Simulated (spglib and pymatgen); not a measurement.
# RbBiF6 structure problem

Consider the following.

```cif
data_BiF6Rb
_chemical_formula_sum 'Rb1 Bi1 F6'
_space_group_name_H-M_alt 'P 1'
_space_group_IT_number 1
_cell_length_a 5.13509
_cell_length_b 5.13509
_cell_length_c 5.13509
_cell_angle_alpha 96.824
_cell_angle_beta 96.824
_cell_angle_gamma 96.824
loop_
_space_group_symop_operation_xyz
  'x, y, z'
loop_
_atom_site_label
_atom_site_type_symbol
_atom_site_fract_x
_atom_site_fract_y
_atom_site_fract_z
_atom_site_occupancy
Rb1 Rb 0.50000 0.50000 0.50000 1
Bi1 Bi 0.00000 0.00000 0.00000 1
F1 F 0.20823 0.92507 0.33685 1
F2 F 0.79177 0.07493 0.66315 1
F3 F 0.33685 0.20823 0.92507 1
F4 F 0.66315 0.79177 0.07493 1
F5 F 0.92507 0.33685 0.20823 1
F6 F 0.07493 0.66315 0.79177 1
```

Task: Reduce this cell to its standard setting and name the space group.

Result: Trigonal, point group -3, Pearson symbol hR8; the primitive cell holds 8 atoms. Sites, in one of the equivalent choices of origin:

Space group R-3, hexagonal axes (No. 148); a = 7.6815 Å, b = 7.6815 Å, c = 7.7658 Å, α = 90.00°, β = 90.00°, γ = 120.00°

| atom | site | symmetry | x | y | z |
|---|---|---|---|---|---|
| Rb | 3b | -3. | 0.0000 | 0.0000 | 0.5000 |
| Bi | 3a | -3. | 0.0000 | 0.0000 | 0.0000 |
| F | 18f | 1 | 0.1801 | 0.2316 | 0.1567 |

Structure: Materials Project mp-27421, relaxed with DFT. Analysis: spglib and pymatgen, 0.01 Å.
